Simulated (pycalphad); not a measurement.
Computed with pycalphad from the COST 507 light-alloy database (1999), at 1 atm. No gas phase is included, though pure Al would boil below 2777 °C. These are 1990s assessments: newer ones move some temperatures and phases. Amounts are mole fractions of atoms.

### Question
Give the equilibrium state of W-25.5Al (at.%) at 2777 °C.

### Answer
bcc, fraction 0.591, with 4.5 Al at.%; liquid, fraction 0.409, with 55.7 Al at.%.

### Question
Give the equilibrium state of W-25.5Al (at.%) at 902 °C.

### Answer
```
T = 1175.00 K, P = 101325 Pa, N = 1 mol of atoms
G = -59496 J/mol, H = 20705 J/mol, S = 68.26 J/(mol K)  (SER reference)
chemical potentials (J/mol): W -57744, Al -64613
phase             fraction       x(W)      x(Al)
BCC_A2              0.7775     0.9009     0.0991
AL4W                0.2225     0.2000     0.8000
```

Database names, with the compositions (at.%) that they take in these runs: AL4W: Al 80 W 20. BCC_A2 is bcc.
